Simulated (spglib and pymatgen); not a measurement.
K₄NaCl₅ in C2/m

Space group C2/m (No. 12); a = 14.4652 Å, b = 4.3471 Å, c = 10.6950 Å, α = γ = 90.00°, β = 119.59°

| atom | site | symmetry | x | y | z |
|---|---|---|---|---|---|
| K | 4i | m | 0.3959 | 0.0000 | 0.5996 |
| K | 4i | m | 0.3035 | 0.5000 | 0.1930 |
| Na | 2a | 2/m | 0.0000 | 0.0000 | 0.0000 |
| Cl | 2c | 2/m | 0.5000 | 0.5000 | 0.5000 |
| Cl | 4i | m | 0.4110 | 0.0000 | 0.0913 |
| Cl | 4i | m | 0.1943 | 0.0000 | 0.2839 |

Task: Expand the sites to the full conventional cell.

Result: 20 atoms, in fractional coordinates:

```csv
atom,x,y,z
K,0.1041,0.5000,0.4004
K,0.3959,0.0000,0.5996
K,0.6041,0.0000,0.4004
K,0.8959,0.5000,0.5996
K,0.1965,0.0000,0.8070
K,0.3035,0.5000,0.1930
K,0.6965,0.5000,0.8070
K,0.8035,0.0000,0.1930
Na,0.0000,0.0000,0.0000
Na,0.5000,0.5000,0.0000
Cl,0.0000,0.0000,0.5000
Cl,0.5000,0.5000,0.5000
Cl,0.0890,0.5000,0.9087
Cl,0.4110,0.0000,0.0913
Cl,0.5890,0.0000,0.9087
Cl,0.9110,0.5000,0.0913
Cl,0.1943,0.0000,0.2839
Cl,0.3057,0.5000,0.7161
Cl,0.6943,0.5000,0.2839
Cl,0.8057,0.0000,0.7161
```

Coordinates from mp-1223869 of the Materials Project (computed, not measured). By spglib and pymatgen, symprec 0.01 Å.
